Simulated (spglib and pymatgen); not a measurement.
Gd2GeBr2: one structure

The cell below is in an arbitrary setting: basis, origin, orientation and order of atoms are not standard.

```xyz
5
Lattice="2.0948 3.6284 0.0000 4.1897 0.0000 10.0871 4.1897 0.0000 0.0000" Properties=species:S:1:pos:R:3 pbc="T T T"
Br     6.3190     3.5683     5.7605
Br     4.2242     2.3588     2.4116
Gd     8.4138     2.3588     7.5152
Gd     6.3190     3.5683     0.6570
Ge     6.3190     1.1494     9.1296
```

Question: Determine the space group and list the independent atoms.

Answer: Trigonal, point group -3m, Pearson symbol hP5; the primitive cell holds 5 atoms. Sites, in one of the equivalent choices of origin:

Space group P-3m1 (No. 164); a = 4.1897 Å, b = 4.1897 Å, c = 10.0871 Å, α = 90.00°, β = 90.00°, γ = 120.00°

```csv
atom,site,symmetry,x,y,z
Gd,2d,3m.,0.3333,0.6667,0.1600
Ge,1a,-3m.,0.0000,0.0000,0.0000
Br,2d,3m.,0.6667,0.3333,0.3340
```

The structure is the DFT-relaxed one (GGA, GGA+U or r2SCAN) of Materials Project entry mp-1206452. Analysis: spglib and pymatgen, 0.01 Å.
